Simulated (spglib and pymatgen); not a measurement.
Simulated powder pattern, Cu Kα, λ = 1.54184 Å (kinematic, ideal powder, no thermal factors, no anomalous dispersion; the 14 strongest lines at most, above 1 %, up to 2θ = 90°):

```json
[
 {"2θ (°)": "15.26", "I/Imax (%)": "18"},
 {"2θ (°)": "25.49", "I/Imax (%)": "15"},
 {"2θ (°)": "26.57", "I/Imax (%)": "17"},
 {"2θ (°)": "26.64", "I/Imax (%)": "33"},
 {"2θ (°)": "29.84", "I/Imax (%)": "18"},
 {"2θ (°)": "37.15", "I/Imax (%)": "44"},
 {"2θ (°)": "37.20", "I/Imax (%)": "100"},
 {"2θ (°)": "40.39", "I/Imax (%)": "46"},
 {"2θ (°)": "40.46", "I/Imax (%)": "18"},
 {"2θ (°)": "41.10", "I/Imax (%)": "38"},
 {"2θ (°)": "41.18", "I/Imax (%)": "35"},
 {"2θ (°)": "41.22", "I/Imax (%)": "36"},
 {"2θ (°)": "49.06", "I/Imax (%)": "14"},
 {"2θ (°)": "52.37", "I/Imax (%)": "20"}
]
```

### Question
To which candidate does the pattern belong?
(A) TaReSi, Ima2 (No. 46), a = 6.9502 Å, b = 11.4187 Å, c = 6.6336 Å, α = β = γ = 90.00°
(B) NbReSi, Ima2 (No. 46), a = 6.9883 Å, b = 11.5836 Å, c = 6.7102 Å, α = β = γ = 90.00°
(C) Hf9Re4Si, P6₃/mmc (No. 194), a = b = 8.5349 Å, c = 8.6266 Å, α = β = 90.00°, γ = 120.00°
(D) Nb2Cr4Si5, Ibam (No. 72), a = 7.5027 Å, b = 15.7674 Å, c = 4.8586 Å, α = β = γ = 90.00°

### Answer
B, NbReSi, Ima2 (No. 46), a = 6.9883 Å, b = 11.5836 Å, c = 6.7102 Å, α = β = γ = 90.00°

Other candidates: TaReSi, DFT-relaxed, Materials Project mp-1188590; Nb2Cr4Si5, DFT-relaxed, Materials Project mp-29645; Hf9Re4Si, DFT-relaxed, Materials Project mp-1193862.

The structure is the DFT-relaxed one (GGA, GGA+U or r2SCAN) of Materials Project entry mp-1189470. Analysis: spglib and pymatgen, 0.01 Å.
